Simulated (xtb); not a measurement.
Au(CNMe) (C2H3AuN), SMILES C[N+]#[C-]->[Au+], charge +1, multiplicity 1. All values are semi-empirical tight-binding results from xtb (GFN2-xTB unless named), good for trends rather than for accurate numbers. The structure is a stationary point at GFN2-xTB. The multiplicity is an assumed one; other spin states were not compared. The isomer is the one that the SMILES or the coordinates give; other isomers of the formula were not compared.

For metal compounds this method's bond lengths and energies can be far off.

Computed properties:
The point group as xtb finds it comes out as C3v. The orbital gap is 4.38 eV and the zero-point energy comes out as 28.5 kcal/mol. The G − E(el) at 298.15 K (modified RRHO) is 10.3 kcal/mol.
